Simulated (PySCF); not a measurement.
## Exercise with solution: entropy of an ideal gas

(Z)-1-bromo-1,2-difluoroprop-1-ene (C₃H₃BrF₂), SMILES F/C(=C(\C)F)Br.

Geometry: B3LYP-D3(BJ)/def2-SVP.

B3LYP-D3(BJ)/def2-SVP in PySCF gives the harmonic wavenumbers 139, 170, 171, 314, 343, 361, 486, 536, 626, 925, 1038, 1046, 1216, 1303, 1405, 1445, 1449, 1787, 3032, 3099, 3164 cm⁻¹ and the rotational temperatures 0.1984, 0.0691, 0.0516 K. The molar mass is 156.96 g/mol, the symmetry number 1, the spin multiplicity 1.

### Question
Work out the entropy at 298.15 K and 1 atm in the rigid-rotor, harmonic-oscillator model.

### Answer

Translation (Sackur–Tetrode at 1 atm): S = R[1.5 ln M + 2.5 ln T − 1.16487] = 171.8 J/(mol K).
Rotation: q = (√π/σ) T^1.5/√(θA θB θC) = 343000, S = R[ln q + 3/2] = 118.4 J/(mol K).
Vibration: with u = 1.4388 ν/T, each mode gives R[u/(e^u − 1) − ln(1 − e^−u)]:
| ν (cm⁻¹) | modes | u | S (J/(mol K)) |
|---|---|---|---|
| 139 | 1 | 0.67 | 11.79 |
| 170 | 1 | 0.82 | 10.19 |
| 171 | 1 | 0.83 | 10.14 |
| 314 | 1 | 1.52 | 5.61 |
| 343 | 1 | 1.66 | 5.01 |
| 361 | 1 | 1.74 | 4.68 |
| 486 | 1 | 2.35 | 2.90 |
| 536 | 1 | 2.59 | 2.40 |
| 626 | 1 | 3.02 | 1.70 |
| 925 | 1 | 4.46 | 0.53 |
| 1038 | 1 | 5.01 | 0.34 |
| 1046 | 1 | 5.05 | 0.32 |
| 1216 | 1 | 5.87 | 0.16 |
| 1303 | 1 | 6.29 | 0.11 |
| 1405 | 1 | 6.78 | 0.07 |
| 1445 | 1 | 6.97 | 0.06 |
| 1449 | 1 | 6.99 | 0.06 |
| 1787 | 1 | 8.62 | 0.01 |
The stiffer modes add less than 0.005 each. Sum 56.1 J/(mol K).
Spin: R ln 1 = 0.0 J/(mol K).
Total 346.4 J/(mol K); the program's own thermochemistry gives 346.4. Translation makes up 50 % and vibration 16 %. Anharmonicity, hindered rotation and orbital degeneracy are left out.
